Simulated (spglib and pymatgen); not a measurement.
Here is the system:

```xyz
28
Lattice="0.0000 5.9944 5.9944 5.9944 0.0000 5.9944 5.9944 5.9944 0.0000" Properties=species:S:1:pos:R:3 pbc="T T T"
Nb     7.4930     4.4958     4.4958
Nb     4.4958     4.4958     7.4930
Nb     4.4958     7.4930     4.4958
Nb     7.4930     7.4930     7.4930
Nb     5.9944     5.9944     9.7970
Nb     2.9972     2.9972     0.8054
Nb     5.9944     5.9944     2.1918
Nb     2.9972     2.9972     5.1890
Nb     9.7970     5.9944     5.9944
Nb     0.8054     2.9972     2.9972
Nb     2.1918     5.9944     5.9944
Nb     5.1890     2.9972     2.9972
Nb     5.9944     9.7970     5.9944
Nb     2.9972     0.8054     2.9972
Nb     5.9944     2.1918     5.9944
Nb     2.9972     5.1890     2.9972
Rh     4.9460     7.0428     7.0428
Rh     7.9432     7.9432    10.0400
Rh     7.0428     4.9460     7.0428
Rh    10.0400    10.0400    10.0400
Rh     4.9460     4.9460     4.9460
Rh     7.9432    10.0400     7.9432
Rh     7.0428     7.0428     4.9460
Rh    10.0400     7.9432     7.9432
C      1.4986     4.4958     4.4958
C      4.4958     4.4958     1.4986
C      4.4958     1.4986     4.4958
C      1.4986     1.4986     1.4986
```

**Question.** What is the symmetry of this crystal? Give space group, standard cell and sites.

**Answer.** Cubic, point group m-3m, Pearson symbol cF112; the primitive cell holds 28 atoms. Sites, in one of the equivalent choices of origin:

Space group Fd-3m, origin choice 1 (No. 227); a = b = c = 11.9888 Å, α = β = γ = 90.00°

```
atom  site  symmetry       x       y       z
----  ----  --------  ------  ------  ------
Nb     16c      .-3m  0.1250  0.1250  0.1250
Nb     48f      2.mm  0.0000  0.0000  0.3172
Rh     32e       .3m  0.3375  0.3375  0.3375
C      16d      .-3m  0.6250  0.6250  0.6250
```

Coordinates from mp-1194192 of the Materials Project (computed, not measured). By spglib and pymatgen, symprec 0.01 Å.
